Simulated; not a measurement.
Isomers of C3H4Si2. Gas-phase values, no solvent. Strings in code marks are SMILES.

Quantity: electronic energy of isomers of C3H4Si2 relative to `[SiH2]=C=C=C=[SiH2]`, in kcal/mol. The restricted reference of `[SiH2]=C=C=C=[SiH2]` is unstable towards unrestricted orbitals.

Case: `C=[si]1c2c1[SiH2]2`. Geometry of `[si]1(c2c1[SiH2]2)=C` (neutral, multiplicity 1, Å):

```xyz
9

C      2.5684    -0.4671    -0.3898
Si     0.9172    -0.1681    -0.3039
C     -0.5582     0.7576    -0.5358
C     -0.7577    -0.5234     0.0909
Si    -2.2696     0.4091    -0.1387
H      3.2421     0.2598    -0.8226
H      2.9850    -1.3915    -0.0138
H     -3.2154     0.0350    -1.2041
H     -2.9132     1.0711     1.0089
```

Give the electronic energy of isomers of C3H4Si2 relative to `[SiH2]=C=C=C=[SiH2]` at the level frozen-core CCSD(T)/cc-pVTZ // ωB97X-D3(BJ)/def2-TZVP.

5.44 kcal/mol.
